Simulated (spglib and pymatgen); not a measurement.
Space group C2/c (No. 15); a = 13.559 Å, b = 5.058 Å, c = 5.087 Å, α = γ = 90.00°, β = 111.49°

```tsv
atom	site	symmetry	x	y	z
Al	4d	-1	0.2500	0.2500	0.5000
Tl	4e	2	0.0000	0.7360	0.2500
F	8f	1	0.1124	0.1838	0.3561
F	8f	1	0.2716	0.0370	0.2350
```

Q: Do the factor-group analysis of the Γ-point phonons.

A: Point group 2/m, 12 atoms in the primitive cell, 36 modes. Γ = 7Ag + 8Bg + 10Au + 11Bu. Acoustic: Au + 2Bu. IR active: 9Au + 9Bu. Raman active: 7Ag + 8Bg. Silent: none. (Labels as in phonopy's character tables, standard setting.)

Coordinates from mp-3751 of the Materials Project (computed, not measured). Worked out with spglib and pymatgen to 0.01 Å.
